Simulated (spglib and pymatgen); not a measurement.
This cell was written in a non-standard basis with a shifted origin.

```yaml
crystal:
  lattice:
    - [1.61883, -4.23490, 4.63751]
    - [1.67246, 0.53482, 9.03164]
    - [-4.70411, -10.05970, 1.52556]
  atoms:
    - { symbol: Mo, position: [0.05892, 0.67335, 0.73206] }
    - { symbol: Mo, position: [0.90140, 0.10995, 0.61336] }
    - { symbol: Mo, position: [0.15678, 0.91249, 0.75290] }
    - { symbol: Mo, position: [0.28532, 0.24949, 0.95036] }
    - { symbol: Mo, position: [0.67500, 0.53381, 0.39506] }
    - { symbol: Mo, position: [0.80354, 0.87081, 0.59252] }
    - { symbol: S, position: [0.87258, 0.38606, 0.53897] }
    - { symbol: S, position: [0.08774, 0.39724, 0.80645] }
    - { symbol: S, position: [0.33703, 0.77289, 0.30086] }
    - { symbol: S, position: [0.62329, 0.01041, 0.04456] }
    - { symbol: S, position: [0.50815, 0.36366, 0.40872] }
    - { symbol: S, position: [0.72445, 0.77230, 0.41962] }
    - { symbol: S, position: [0.45217, 0.41965, 0.93671] }
    - { symbol: S, position: [0.23587, 0.01100, 0.92580] }
    - { symbol: Tm, position: [0.98016, 0.89165, 0.17271] }
```

Question: Reduce this cell to its standard setting and name the space group.

Answer: Trigonal, point group -3, Pearson symbol hR15; the primitive cell holds 15 atoms. Sites, in one of the equivalent choices of origin:

Space group R-3, hexagonal axes (No. 148); a = b = 9.143 Å, c = 11.304 Å, α = β = 90.00°, γ = 120.00°

| atom | site | symmetry | x | y | z |
|---|---|---|---|---|---|
| Tm | 3a | -3. | 0.0000 | 0.0000 | 0.0000 |
| Mo | 18f | 1 | 0.1588 | 0.1782 | 0.4005 |
| S | 6c | 3. | 0.0000 | 0.0000 | 0.2360 |
| S | 18f | 1 | 0.0456 | 0.3294 | 0.0825 |

Coordinates from mp-1103493 of the Materials Project (computed, not measured). Analysis: spglib and pymatgen, 0.01 Å.
